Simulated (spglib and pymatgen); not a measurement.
# BaCSNCl structure problem

Space group P2₁/m (No. 11); a = 5.9131 Å, b = 4.6898 Å, c = 8.9050 Å, α = 90.00°, β = 98.71°, γ = 90.00°

| atom | site | symmetry | x | y | z |
|---|---|---|---|---|---|
| Ba | 2e | m | 0.2101 | 0.2500 | 0.3014 |
| C | 2e | m | 0.3939 | 0.2500 | 0.8456 |
| S | 2e | m | 0.1401 | 0.2500 | 0.8961 |
| N | 2e | m | 0.4210 | 0.7500 | 0.1909 |
| Cl | 2e | m | 0.7478 | 0.2500 | 0.4516 |

Question: List the spots of the zero-order Laue zone for the beam along [211].

Answer: one of each Friedel pair, out to 0.86 1/Å (kinematic intensities, thin crystal, no double diffraction; above 0.5 % of the strongest):

```json
[
 {"hkl": "0 1 -1", "g (1/Å)": "0.242", "d (Å)": "4.139", "I (%)": "32"},
 {"hkl": "1 0 -2", "g (1/Å)": "0.263", "d (Å)": "3.804", "I (%)": "52"},
 {"hkl": "1 1 -3", "g (1/Å)": "0.416", "d (Å)": "2.403", "I (%)": "100"},
 {"hkl": "1 -2 0", "g (1/Å)": "0.459", "d (Å)": "2.176", "I (%)": "1.1"},
 {"hkl": "0 2 -2", "g (1/Å)": "0.483", "d (Å)": "2.069", "I (%)": "13"},
 {"hkl": "2 -2 -2", "g (1/Å)": "0.572", "d (Å)": "1.749", "I (%)": "4.7"},
 {"hkl": "1 2 -4", "g (1/Å)": "0.628", "d (Å)": "1.593", "I (%)": "30"},
 {"hkl": "2 1 -5", "g (1/Å)": "0.653", "d (Å)": "1.532", "I (%)": "3.7"},
 {"hkl": "1 -3 1", "g (1/Å)": "0.676", "d (Å)": "1.479", "I (%)": "11"},
 {"hkl": "0 3 -3", "g (1/Å)": "0.725", "d (Å)": "1.380", "I (%)": "5.2"},
 {"hkl": "2 -3 -1", "g (1/Å)": "0.726", "d (Å)": "1.377", "I (%)": "23"},
 {"hkl": "3 -1 -5", "g (1/Å)": "0.737", "d (Å)": "1.357", "I (%)": "1.3"},
 {"hkl": "3 -2 -4", "g (1/Å)": "0.762", "d (Å)": "1.312", "I (%)": "23"},
 {"hkl": "3 0 -6", "g (1/Å)": "0.789", "d (Å)": "1.268", "I (%)": "7.0"},
 {"hkl": "2 2 -6", "g (1/Å)": "0.832", "d (Å)": "1.201", "I (%)": "3.0"},
 {"hkl": "1 3 -5", "g (1/Å)": "0.855", "d (Å)": "1.169", "I (%)": "15"}
]
```

Coordinates from mp-556856 of the Materials Project (computed, not measured). By spglib and pymatgen, symprec 0.01 Å.
